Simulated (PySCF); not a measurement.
Gas-phase reaction: 2 TaCl₃NH + 4 Cl = 2 TaCl₅ + H₂ + N₂

Energies from PySCF (xtb for GFN2), thermal terms from the rigid-rotor harmonic-oscillator model, ideal gas at 1 bar. † marks an energy on the PBE0/def2-TZVP geometry and frequencies; other levels use their own. MP2 and CCSD(T) freeze the core. Open shells (unrestricted): Cl (multiplicity 2, electronic degeneracy 6); the rest are closed-shell singlets. GFN2 has no spin-polarisation term. Spin-orbit splitting is ignored; it lowers the true energy and changes the entropy of Cl. Ta: scalar-relativistic def2 core potential, no spin-orbit coupling. TaCl₃NH: computed as isolated molecules; such fragments, hydroxides, amides, oligomers or adducts are transient or little studied in the gas. MP2 isn't extrapolated to the basis-set limit; its ΔH°(298 K) is -945.5 kJ in def2-SVP and -1029.1 kJ in def2-TZVPP. CCSD(T) isn't extrapolated to the basis-set limit. The harmonic model lacks anharmonicity and excited electronic states, which grow with temperature; levels with a mode under 35 cm⁻¹ are left out. Soft modes under 120 cm⁻¹ make the harmonic entropy rough for TaCl₃NH, TaCl₅.

ΔH° and ΔS° at 298 K: CCSD(T)/def2-SVP† -935 kJ, -274 J/K; GFN2-xTB -1084 kJ, -262 J/K; M06-2X/def2-TZVP† -1025 kJ, -274 J/K; MP2/def2-SVP† -945 kJ, -274 J/K.

With the heat capacities included, give log10 K (1 bar) at 500, 800, 1000, 1800, 2500 K from CCSD(T)/def2-SVP†, GFN2-xTB, M06-2X/def2-TZVP†, MP2/def2-SVP†.


```tsv
T (K)	CCSD(T)/def2-SVP†	GFN2-xTB	M06-2X/def2-TZVP†	MP2/def2-SVP†
500	83.4	99.6	92.9	84.5
800	46.8	57.3	52.8	47.5
1000	34.6	43.1	39.4	35.2
1800	12.9	18.0	15.6	13.3
2500	5.3	9.2	7.2	5.5
```
